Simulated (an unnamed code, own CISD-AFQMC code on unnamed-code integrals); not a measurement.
CH2, SMILES `[CH2]` (lower triplet) (charge 0, multiplicity 3). This triplet lies 0.39 eV below the relaxed singlet at the level composite: frozen-core CCSD(T) with HF/cc-pV5Z and the correlation energy extrapolated as X^-3 from cc-pVQZ and cc-pV5Z, plus full CI minus CCSD(T) in cc-pVDZ // PBE0-D3(BJ)/def2-TZVP (unnamed code).

Z-matrix (Å, degrees):
```
C
H 1 1.0790
H 1 1.0790 2 134.78
```
Charge 0, spin multiplicity 3.

Frozen-core energies in cc-pVDZ from the unnamed code at a geometry from PBE0-D3(BJ)/def2-TZVP; the HF reference has <S^2> = 2.02 and the T1 diagnostic is 0.009.

```csv
level,energy (Ha)
HF,-38.92667
MP2,-39.01951
CCSD,-39.03966
CCSD(T),-39.04139
```

Estimate the energies of CCSDT, CCSDT(Q), phaseless AFQMC, CISD trial (own CISD-AFQMC code on the unnamed code integrals; ±0.07 mHa) and CCSDTQ, and give each level's difference from CCSDTQ.


```
level                                                                             energy (Ha)  difference from CCSDTQ (mHa)
--------------------------------------------------------------------------------  -----------  ----------------------------
MP2                                                                                 -39.01951                         22.34
CCSD                                                                                -39.03966                          2.18
CCSD(T)                                                                             -39.04139                          0.46
CCSDT                                                                               -39.04176                          0.08
CCSDT(Q)                                                                            -39.04184                          0.01
phaseless AFQMC, CISD trial (own CISD-AFQMC code on the unnamed code integrals; ±0.07 mHa)    -39.04184                          0.01
CCSDTQ                                                                              -39.04185                          0.00
```
